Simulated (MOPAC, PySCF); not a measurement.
ClF3Si, SMILES `F[Si](F)(F)Cl`, neutral singlet in the gas phase. 

Cartesian coordinates (Å):
SMILES: F[Si](F)(F)Cl
```xyz
5

F     -0.7071     1.3918    -0.3253
Si    -0.0716    -0.0027     0.0070
F     -0.6767    -1.0704    -0.9691
F     -0.4643    -0.3913     1.4745
Cl     1.9196     0.0726    -0.1870
```
Charge 0, multiplicity 1.

All levels are single points at this geometry (r2SCAN-D4/def2-TZVP); Pople sets use spherical d functions. Orbital energies aren't observables, and empty levels follow the basis.

```csv
level,HOMO (eV),LUMO (eV),gap (eV),dipole (D),"vertical IE, Delta-SCF (eV)"
PBE-D3(BJ)/def2-TZVP in PySCF,-8.91,-0.69,8.22,0.61,–
r2SCAN-D4/def2-TZVP in PySCF,-9.32,-0.12,9.20,0.60,–
B3LYP/6-31G* in PySCF,-9.98,0.19,10.17,0.25,13.09
PBE/6-31G* in PySCF,-8.74,-0.55,8.18,0.18,–
SVWN5/6-31G* in PySCF,-8.88,-0.83,8.05,0.23,–
HF/3-21G in PySCF,-14.40,3.96,18.36,0.03,–
HF/STO-3G in PySCF,-11.41,9.18,20.60,1.48,–
AM1 in MOPAC,-13.08,-0.59,12.48,0.70,–
PM6 in MOPAC,-12.15,-0.34,11.82,0.61,–
```
